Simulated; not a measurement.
# Phonons of ZrZn in the Bh ordering

Question: is the lattice of ZrZn in the Bh ordering stable, and if so, what are its coupling constant and resistivity?

Main program and level: unnamed code; DFT LDA, scalar-relativistic, plane waves, PAW.

The structure was built from a prototype and need not be the compound's stable phase.

## 1. The starting structure

It takes space group P-6m2 (No. 187, hexagonal). The conventional cell has a = 3.005 Å, b = 3.005 Å, c = 4.907 Å, α = 90.00°, β = 90.00°, γ = 120.00°. Zn has 6 Zn at 3.00 Å and 6 Zr at 3.00 Å nearest. Nearest to Zr lie 6 Zr at 3.00 Å and 6 Zn at 3.00 Å. Farther neighbours are not listed.

## 2. Relaxation

The structure is brought to rest under this functional.

The input, input.yaml:

```yaml
crystal:
  lattice:
    - [3.00488, 0.0, 0.0]
    - [-1.50244, 2.60231, 0.0]
    - [0.0, 0.0, 4.90697]
  atoms:
    - { symbol: Zn, position: [0.33333333, 0.66666667, 0.25] }
    - { symbol: Zr, position: [0.66666667, 0.33333333, 0.75] }
kpoints:
  mp_grid: { grid: [12, 12, 6] }
hamiltonian:
  xc: lda
scf:
  occupations: { method: gaussian, width: 0.1 }
output:
  forces: true
  stress: true
  eigenvalues: true
relax:
  adjacent_minimum: "off"
  f_tol: 0.005
  max_steps: 80
  cell: { stress_tol: 0.05 }
```

On the command line:

```bash
$ dft run input.yaml --threads 4 --pin off --max-ram 8192MiB --backend cpu --events-out ev --progress --plain --runs-dir out
```

Numbers of over 12 decimals in the logs are rounded to 6 here.

Output:

```text
Engine: dft, aarch64-unknown-linux-gnu
Pseudopotentials: kind: paw
Pseudopotential: Zn, paw, valence charge 12, recommended cutoff 420 eV (normal), Zn.paw
Pseudopotential: Zr, paw, valence charge 12, recommended cutoff 420 eV (normal), Zr.paw
Functional definition: SPW92
  exchange = slater_x
  correlation = pw_c
Crystal: 2 atoms, lattice volume = 38.371 Å³
Basis set: ecut = 420 eV, 713 PW (Γ)
Bands: 16, of which v1, the nominal top of the filled ones, is band 12 counted from 1 (11 counted from 0)
Symmetry: 12 space group operations
Space group: P-6m2 (ITA 187), of the structure as read, at distance tolerance 3.4e-5 Å
k-points: 76 of 864 (time reversal used)
Non-local potential: Zn, projectors of the file, l = 0: 2, l = 1: 2, l = 2: 3, l = 3: 1
Non-local potential: Zr, projectors of the file, l = 0: 3, l = 1: 2, l = 2: 2, l = 3: 2
PAW form: soft (Blöchl's): semilocal exchange-correlation on the pseudo side does not see the compensation charge
PAW frozen core: Zn, regenerated for the run's functional, and the local potential with it (the file was generated under x = pbe(κ = 0.804, μ = 0.219515), c = pbe(β = 0.066725))
PAW frozen core: Zr, regenerated for the run's functional, and the local potential with it (the file was generated under x = pbe(κ = 0.804, μ = 0.219515), c = pbe(β = 0.066725))
PAW one-centre angular grid: Zn, 590 points (default); XC on 64 Gauss nodes
PAW one-centre angular grid: Zr, 590 points (default); XC on 64 Gauss nodes
Initial density: superposition of atomic densities (neutral atoms: chi_scale 0, normalization atom), corrected by the library's trained network
Initial wavefunctions: pseudopotential atomic-orbital guess
Functional: x = slater, c = lda
SCF iter   1: F=—  HF=-7323.747147 eV  |F-HF|=—  |Δ(HF+E_count)|=         —  Δρ=6.68e-3  dr2=2.16e-2  ethr=1.77e-3  ⟨swp⟩=5.2  Hψ=5838  notcnv=0
preconditioner: auto → none  [metal: Δε(μ)=0.037 eV  Ē_g=13.688 eV  σ=0.100 eV  W_gap=0.20  n_scr=8 (ndim 8)  ℏωp=28.1 eV  f_vac=0.000  D(μ)=1.41/eV (n_scr^D=10)  sad-step TF]
SCF iter   2: F=—  HF=-7323.743102 eV  |F-HF|=—  |Δ(HF+E_count)|=   4.04e-3  Δρ=3.91e-3  dr2=8.94e-3  ethr=8.98e-5  ⟨swp⟩=1.0  Hψ=1824  notcnv=0
SCF iter   3: F=—  HF=-7323.742257 eV  |F-HF|=—  |Δ(HF+E_count)|=   8.45e-4  Δρ=2.87e-3  dr2=3.74e-3  ethr=3.73e-5  ⟨swp⟩=2.0  Hψ=1827  notcnv=0
SCF iter   4: F=—  HF=-7323.741147 eV  |F-HF|=—  |Δ(HF+E_count)|=   1.11e-3  Δρ=7.69e-4  dr2=3.44e-4  ethr=1.56e-5  ⟨swp⟩=2.0  Hψ=2158  notcnv=0
SCF iter   5: F=—  HF=-7323.741067 eV  |F-HF|=—  |Δ(HF+E_count)|=   7.96e-5  Δρ=2.60e-4  dr2=1.38e-5  ethr=1.43e-6  ⟨swp⟩=2.4  Hψ=1811  notcnv=0
SCF iter   6: F=—  HF=-7323.741065 eV  |F-HF|=—  |Δ(HF+E_count)|=   1.90e-6  Δρ=6.61e-5  dr2=1.19e-6  ethr=5.75e-8  ⟨swp⟩=2.6  Hψ=2269  notcnv=0
SCF iter   7: F=-7323.741065 eV  HF=-7323.741065 eV  |F-HF|=6.91e-10  |Δ(HF+E_count)|=   5.37e-7  Δρ=7.98e-6  dr2=1.10e-8  ethr=4.17e-10  ⟨swp⟩=3.4  Hψ=4898  notcnv=0
SCF 1 converged in 7 iterations: F = -7323.741065 eV  dr2 = 1.10e-8
  greatest PAW one-centre occupation: 0.998 electrons in one spin orbital (limit 2), on the Zr atom at site 1 (counted from 0), in its partial waves of l = 0
relax step   1: F+E_penalty+E_count = -7323.74106457 eV  Δ(F+E_penalty+E_count) = +0.000e0 eV  max|allowed force component| = 5.551e-17 eV/Å  Δτ_max = 0.0000 Å  P = -6.944 GPa  Ω = 38.371 Å³  (7 SCF iters, dr2 threshold 1.00e-7 eV, accepted)
Crystal: 2 atoms, lattice volume = 33.717 Å³
Basis set: ecut = 420 eV, 663 PW (Γ)
Initial density: handed on by an earlier stage of this run
Initial wavefunctions: those handed on with the density
iter 1 solved again at ethr=1.52e-3 eV; its pass at ethr=3.10e-3 eV (dr2=3.66e-1 eV) is discarded
SCF iter   1: F=—  HF=-7323.884208 eV  |F-HF|=—  |Δ(HF+E_count)|=         —  Δρ=2.16e-2  dr2=3.68e-1  ethr=1.52e-3  ⟨swp⟩=1.0  Hψ=7511  notcnv=0
preconditioner: auto → none  [metal: Δε(μ)=0.077 eV  Ē_g=13.835 eV  σ=0.100 eV  W_gap=0.40  n_scr=8 (ndim 8)  ℏωp=30.0 eV  f_vac=0.000  D(μ)=0.77/eV (n_scr^D=2)]
SCF iter   2: F=—  HF=-7323.907906 eV  |F-HF|=—  |Δ(HF+E_count)|=   2.37e-2  Δρ=2.36e-2  dr2=3.98e-1  ethr=1.52e-3  ⟨swp⟩=2.8  Hψ=2248  notcnv=0
SCF iter   3: F=—  HF=-7323.800753 eV  |F-HF|=—  |Δ(HF+E_count)|=   1.07e-1  Δρ=2.73e-3  dr2=3.56e-3  ethr=1.52e-3  ⟨swp⟩=2.4  Hψ=2294  notcnv=0
SCF iter   4: F=—  HF=-7323.799684 eV  |F-HF|=—  |Δ(HF+E_count)|=   1.07e-3  Δρ=5.82e-4  dr2=1.93e-4  ethr=1.48e-5  ⟨swp⟩=2.4  Hψ=2680  notcnv=0
SCF iter   5: F=—  HF=-7323.799652 eV  |F-HF|=—  |Δ(HF+E_count)|=   3.18e-5  Δρ=1.73e-4  dr2=3.56e-6  ethr=8.05e-7  ⟨swp⟩=2.0  Hψ=1786  notcnv=0
SCF iter   6: F=—  HF=-7323.799661 eV  |F-HF|=—  |Δ(HF+E_count)|=   9.02e-6  Δρ=5.35e-5  dr2=2.19e-6  ethr=8.33e-10  ⟨swp⟩=7.0  Hψ=6520  notcnv=0
SCF iter   7: F=—  HF=-7323.799661 eV  |F-HF|=—  |Δ(HF+E_count)|=   2.54e-7  Δρ=3.21e-5  dr2=4.40e-7  ethr=9.13e-9  ⟨swp⟩=2.2  Hψ=1850  notcnv=0
SCF iter   8: F=-7323.799661 eV  HF=-7323.799661 eV  |F-HF|=2.90e-8  |Δ(HF+E_count)|=   9.50e-8  Δρ=9.33e-6  dr2=1.96e-8  ethr=8.33e-10  ⟨swp⟩=5.5  Hψ=5052  notcnv=0
SCF 2 converged in 8 iterations: F = -7323.799661 eV  dr2 = 1.96e-8
relax step   2: F+E_penalty+E_count = -7323.79966093 eV  Δ(F+E_penalty+E_count) = -5.860e-2 eV  max|allowed force component| = 7.401e-17 eV/Å  Δτ_max = 0.0000 Å  P = +4.760 GPa  Ω = 33.717 Å³  energy of the carried Pulay correction = +8.554e-4 eV  (8 SCF iters, dr2 threshold 2.00e-7 eV, accepted)
Crystal: 2 atoms, lattice volume = 35.334 Å³
Basis set: ecut = 420 eV, 701 PW (Γ)
iter 1 solved again at ethr=1.92e-4 eV; its pass at ethr=3.10e-3 eV (dr2=4.60e-2 eV) is discarded
SCF iter   1: F=—  HF=-7323.834289 eV  |F-HF|=—  |Δ(HF+E_count)|=         —  Δρ=7.98e-3  dr2=4.60e-2  ethr=1.92e-4  ⟨swp⟩=1.0  Hψ=7849  notcnv=0
preconditioner: auto → none  [metal: Δε(μ)=0.032 eV  Ē_g=14.145 eV  σ=0.100 eV  W_gap=0.18  n_scr=8 (ndim 8)  ℏωp=29.3 eV  f_vac=0.000  D(μ)=0.74/eV (n_scr^D=2)]
SCF iter   2: F=—  HF=-7323.836419 eV  |F-HF|=—  |Δ(HF+E_count)|=   2.13e-3  Δρ=8.30e-3  dr2=5.31e-2  ethr=1.92e-4  ⟨swp⟩=2.1  Hψ=2137  notcnv=0
SCF iter   3: F=—  HF=-7323.822934 eV  |F-HF|=—  |Δ(HF+E_count)|=   1.35e-2  Δρ=7.87e-4  dr2=3.00e-4  ethr=1.92e-4  ⟨swp⟩=2.0  Hψ=2092  notcnv=0
SCF iter   4: F=—  HF=-7323.822725 eV  |F-HF|=—  |Δ(HF+E_count)|=   2.08e-4  Δρ=3.24e-4  dr2=2.03e-5  ethr=1.25e-6  ⟨swp⟩=2.1  Hψ=2028  notcnv=0
SCF iter   5: F=—  HF=-7323.822717 eV  |F-HF|=—  |Δ(HF+E_count)|=   8.15e-6  Δρ=9.18e-5  dr2=3.23e-6  ethr=8.47e-8  ⟨swp⟩=2.0  Hψ=1626  notcnv=0
SCF iter   6: F=—  HF=-7323.822718 eV  |F-HF|=—  |Δ(HF+E_count)|=   8.78e-7  Δρ=2.96e-5  dr2=1.32e-6  ethr=1.35e-8  ⟨swp⟩=2.0  Hψ=1831  notcnv=0
SCF iter   7: F=-7323.822717 eV  HF=-7323.822718 eV  |F-HF|=4.76e-8  |Δ(HF+E_count)|=   3.41e-7  Δρ=8.21e-6  dr2=5.48e-8  ethr=8.33e-10  ⟨swp⟩=3.1  Hψ=5006  notcnv=0
SCF 3 converged in 7 iterations: F = -7323.822717 eV  dr2 = 5.48e-8
relax step   3: F+E_penalty+E_count = -7323.82271746 eV  Δ(F+E_penalty+E_count) = -2.306e-2 eV  max|allowed force component| = 1.203e-16 eV/Å  Δτ_max = 0.0000 Å  P = -0.425 GPa  Ω = 35.334 Å³  energy of the carried Pulay correction = +5.494e-4 eV  (7 SCF iters, dr2 threshold 2.00e-7 eV, accepted)
[...]
relax step   4: F+E_penalty+E_count = -7323.82338491 eV  Δ(F+E_penalty+E_count) = -6.674e-4 eV  max|allowed force component| = 6.476e-17 eV/Å  Δτ_max = 0.0000 Å  P = -0.025 GPa  Ω = 35.170 Å³  energy of the carried Pulay correction = +5.811e-4 eV  (5 SCF iters, dr2 threshold 2.00e-7 eV, accepted)
[...]
relax step   5: F+E_penalty+E_count = -7323.82340015 eV  Δ(F+E_penalty+E_count) = -1.525e-5 eV  max|allowed force component| = 6.476e-17 eV/Å  Δτ_max = 0.0000 Å  P = +0.006 GPa  Ω = 35.156 Å³  energy of the carried Pulay correction = +5.840e-4 eV  (5 SCF iters, dr2 threshold 1.37e-8 eV, accepted)
Initial wavefunctions: pseudopotential atomic-orbital guess (no wavefunctions were taken with the density)
iter 1 solved again at ethr=2.68e-7 eV; its pass at ethr=3.10e-3 eV (dr2=6.43e-5 eV) is discarded
SCF iter   1: F=—  HF=-7323.822901 eV  |F-HF|=—  |Δ(HF+E_count)|=         —  Δρ=7.32e-5  dr2=3.82e-7  ethr=2.68e-7  ⟨swp⟩=2.4  Hψ=8589  notcnv=0
preconditioner: auto → none  [metal: Δε(μ)=0.045 eV  Ē_g=14.024 eV  σ=0.100 eV  W_gap=0.24  n_scr=8 (ndim 8)  ℏωp=29.4 eV  f_vac=0.000  D(μ)=0.71/eV (n_scr^D=2)]
SCF iter   2: F=—  HF=-7323.822901 eV  |F-HF|=—  |Δ(HF+E_count)|=   5.99e-7  Δρ=7.11e-5  dr2=7.73e-7  ethr=1.59e-9  ⟨swp⟩=2.1  Hψ=1877  notcnv=0
SCF iter   3: F=—  HF=-7323.822901 eV  |F-HF|=—  |Δ(HF+E_count)|=   8.11e-8  Δρ=2.82e-5  dr2=3.34e-7  ethr=1.59e-9  ⟨swp⟩=2.0  Hψ=1823  notcnv=0
SCF iter   4: F=—  HF=-7323.822900 eV  |F-HF|=—  |Δ(HF+E_count)|=   1.23e-7  Δρ=8.85e-6  dr2=9.31e-8  ethr=1.39e-9  ⟨swp⟩=2.0  Hψ=1825  notcnv=0
SCF iter   5: F=—  HF=-7323.822900 eV  |F-HF|=—  |Δ(HF+E_count)|=   2.03e-8  Δρ=2.53e-6  dr2=1.01e-9  ethr=3.88e-10  ⟨swp⟩=2.0  Hψ=1405  notcnv=0
SCF iter   6: F=—  HF=-7323.822900 eV  |F-HF|=—  |Δ(HF+E_count)|=  7.64e-11  Δρ=3.58e-7  dr2=2.14e-11  ethr=4.22e-12  ⟨swp⟩=2.9  Hψ=2065  notcnv=0
SCF iter   7: F=-7323.822900 eV  HF=-7323.822900 eV  |F-HF|=9.09e-13  |Δ(HF+E_count)|=  9.09e-13  Δρ=6.67e-8  dr2=5.45e-13  ethr=1.00e-12  ⟨swp⟩=5.0  Hψ=4933  notcnv=0
SCF 6 converged in 7 iterations: F = -7323.822900 eV  dr2 = 5.45e-13
relax step   6: F+E_penalty+E_count = -7323.82290044 eV  Δ(F+E_penalty+E_count) = +4.997e-4 eV  max|allowed force component| = 6.939e-17 eV/Å  Δτ_max = 0.0000 Å  P = -0.000 GPa  Ω = 35.156 Å³  stress off target by 2.35e-3 GPa  SCF on the basis re-selected at this cell (its energy is not comparable with the rows above)  (7 SCF iters)
basis re-selected at this cell: Δ(F+E_penalty+E_count) = +4.997e-4 eV, ΔP = -0.006 GPa vs the last step (what re-selecting the basis moved, of the pressure what is left beyond the Pulay correction that the steps carried, after the strain that the cell walked since its last selection, with what the two solves' SCF thresholds leave and, on support functions, any second-order correction that the steps lacked; it is no measure of the basis error at this ecutwfc). The dense FFT grid was sized anew with the basis: this SCF ran on 20×20×36 points, the steps before it on 24×24×36, so part of this shift can come from that change (see relax.cell in the input reference). [rest of the remark cut]
SCF converged after 7 iterations
Free energy (F): -7323.822900 eV
Harris-Foulkes:  -7323.822900 eV  (|F-HF|=9.09e-13)
Internal energy: -7323.819347 eV  (E = F + TS)
E sigma→0 (E₀):  -7323.821124 eV
Entropy (-TS):   -0.003553 eV (-1.777 meV/atom)
Fermi energy:    13.476926 eV
--- Per-component energies (eV) ---
  E_band       = -13.384487
  E_kinetic    = 469.352127
  E_local      = -2121.561743  (includes V_loc(G=0)·N_el)
  E_nonlocal   = 697.717649
  E_hartree    = 831.590339
  E_xc         = -298.232074
  E_vxc        = -246.967117  (∫ρ·V_xc dr)
  E_paw        = -4601.680367  (= ΣΔE_a)
  E_vpaw       = -475.105720  (= ΣTr[D̂ρ^β])
  E_aug_tail   = -0.000339  (compensation charges beyond the density's cutoff)
  E_ewald      = -2302.932482
  E_core_change = 1.927542  (= ΣΔE_core)
  E_smearing   = -0.003553  (= −TS)
  E_closure    = 0.000000  (closes the sum)
  Σ components = -7323.822900   (vs F -7323.822900, Δ=0.00e0)
--- Forces (eV/Å), atoms counted from 1 ---
  atom   1  Zn     0.00000000     0.00000000     0.00000000
  atom   2  Zr     0.00000000    -0.00000000     0.00000000
  max |Σ_I F_I| component: 4.63e-17 eV/Å
--- Stress (GPa, compression-positive) ---
       -0.001737       0.000000       0.000000
        0.000000      -0.001737       0.000000
        0.000000       0.000000       0.002348
  P = ⅓ Tr σ = -0.0004 GPa (-0.004 kbar)
--- Band table (eV; the first three rows and the last of 76) ---
  k-point 0: bands = [... 8 lower, 6.7459, 6.7459, 10.9510, 13.0800, 15.0579, 15.0579, 18.4933, 18.4933]
  k-point 1: bands = [... 8 lower, 6.7461, 6.7461, 10.5655, 12.8707, 15.0731, 15.0731, 18.4694, 18.4694]
  k-point 2: bands = [... 8 lower, 6.7463, 6.7463, 9.5935, 12.6307, 15.1040, 15.1040, 18.4212, 18.4212]
  k-point 75: bands = [... 8 lower, 6.5496, 11.6124, 12.1478, 13.6011, 14.2125, 15.1994, 16.3697, 18.8910]
--- Relaxed structure (5 steps of the walk, 5 accepted, 1 SCFs on fresh bases) ---
  F+E_penalty+E_count = -7323.82290044 eV   max|allowed force component| = 6.939e-17 eV/Å   (the final SCF, on the basis selected at the relaxed cell)
  cell:  # Å, volume = 35.1560 Å³
    - [2.885817, 0, 0.0]
    - [-1.442908, 2.499190, 0.0]
    - [0.0, 0.0, 4.874512]
  atoms:
    - { symbol: Zn, position: [0.333333, 0.666667, 0.25] }
    - { symbol: Zr, position: [0.666667, 0.333333, 0.75] }
```

Run time: 9.8 s. Hardware: 4 threads of Arm Neoverse V2, shared host; peak memory 0.4 GiB.

Relaxation path:

```csv
step,energy less that of the first step (eV),largest force component (eV/Å),pressure (GPa),volume (Å³)
1,0.0000,0.0000,-6.94,38.37
2,-0.0586,0.0000,4.76,33.72
3,-0.0817,0.0000,-0.42,35.33
4,-0.0823,0.0000,-0.03,35.17
5,-0.0823,0.0000,0.01,35.16
6*,-0.0818,0.0000,0.00,35.16
```

Relaxation steps marked * repeat the geometry before them on a plane-wave basis chosen anew for their cell, so energy and pressure can jump there.

The run keeps the 12 symmetry operations that it works with, so distortions that break them were not tested.

```csv
"conventional cell, symmetrised",before,after,change
a (Å),3.005,2.886,-4.0 %
b (Å),3.005,2.886,-4.0 %
c (Å),4.907,4.875,-0.7 %
volume (Å³/atom),19.19,17.58,-8.4 %
```

Final coordinates:

```xyz
2
Lattice="2.8858 0.0000 0.0000 -1.4429 2.4992 0.0000 0.0000 0.0000 4.8745" Properties=species:S:1:pos:R:3 pbc="T T T"
Zn    0.0000    1.6661    1.2186
Zr    1.4429    0.8331    3.6559
```

This step gave:

| Quantity | Value |
| --- | --- |
| pressure | -3.75e-4 GPa |
| volume per atom | 17.58 Å³ |
| metallic on mesh | yes |
| gap on the k-mesh | 0 eV |

The largest force is now zero by symmetry and the largest stress component 0.0023 GPa.

(Continued in part 2 of 3.)

[Logs are printed without paths, hosts, clocks, repeated set-up lines and the standing remarks that a program may print on its own settings, such as how far it seeks lower states.]

[Hosts, paths, dates, database ids (printed as entryN), source tags and the programs' standing remarks are cut or masked in the printed files.]
